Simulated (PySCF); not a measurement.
Gas-phase reaction: 3 CH3SiH3 + C4H10 (isobutane) ⇌ 3 ethylsilane + CH4

Energies from PySCF (xtb for GFN2), thermal terms from the rigid-rotor harmonic-oscillator model, ideal gas at 1 bar. † marks an energy on the PBE0/def2-TZVP geometry and frequencies; other levels use their own. 6-31G* has spherical d functions here. All species are closed-shell singlets. B3LYP is the form with VWN-RPA correlation. The harmonic model lacks anharmonicity and excited electronic states, which grow with temperature; levels with a mode under 35 cm⁻¹ are left out. Internal rotation in CH3SiH3, C4H10 (isobutane), ethylsilane is treated as a harmonic vibration of one conformer, which makes the entropy rough.

ΔH° and ΔS° at 298 K: B3LYP/6-31G* 31 kJ, 21 J/K; B3LYP/def2-TZVP† 33 kJ, 21 J/K; GFN2-xTB 25 kJ, 16 J/K; HF/6-31G* 34 kJ, 20 J/K; HF/def2-TZVP† 36 kJ, 21 J/K.

Problem. With the heat capacities included, give log10 K (1 bar) at 500, 600, 1000, 1400, 2000 K from B3LYP/6-31G*, B3LYP/def2-TZVP†, GFN2-xTB, HF/6-31G*, HF/def2-TZVP†.

Solution. 
```csv
T (K),B3LYP/6-31G*,B3LYP/def2-TZVP†,GFN2-xTB,HF/6-31G*,HF/def2-TZVP†
500,-2.1,-2.3,-1.8,-2.5,-2.7
600,-1.6,-1.7,-1.4,-1.9,-2.1
1000,-0.5,-0.6,-0.5,-0.7,-0.8
1400,-0.1,-0.2,-0.2,-0.3,-0.3
2000,0.2,0.2,0.1,0.1,0.1
```
